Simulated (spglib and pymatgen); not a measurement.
Space group Pnma (No. 62); a = 5.797 Å, b = 4.031 Å, c = 21.285 Å, α = 90.00°, β = 90.00°, γ = 90.00°

```
atom  site  symmetry       x       y       z
----  ----  --------  ------  ------  ------
Ba      4c       .m.  0.0095  0.2500  0.8118
Fe      4c       .m.  0.4994  0.2500  0.4455
Co      4c       .m.  0.4896  0.2500  0.1856
Pb      4c       .m.  0.0114  0.2500  0.5721
O       4c       .m.  0.0106  0.2500  0.6780
O       4c       .m.  0.2309  0.2500  0.2528
O       4c       .m.  0.2338  0.2500  0.3934
O       4c       .m.  0.2569  0.2500  0.1134
O       4c       .m.  0.0216  0.7500  0.0399
```

### Question
How many optical modes are there at Γ, of which symmetry, and which show in IR and Raman spectra?

### Answer
Point group mmm, 36 atoms in the primitive cell, 108 modes. Γ = 18Ag + 9B1g + 18B2g + 9B3g + 9Au + 18B1u + 9B2u + 18B3u. Acoustic: B1u + B2u + B3u. IR active: 17B1u + 8B2u + 17B3u. Raman active: 18Ag + 9B1g + 18B2g + 9B3g. Silent: 9Au. (Labels as in phonopy's character tables, standard setting.)

Coordinates from mp-1201579 of the Materials Project (computed, not measured). Analysis: spglib and pymatgen, 0.01 Å.
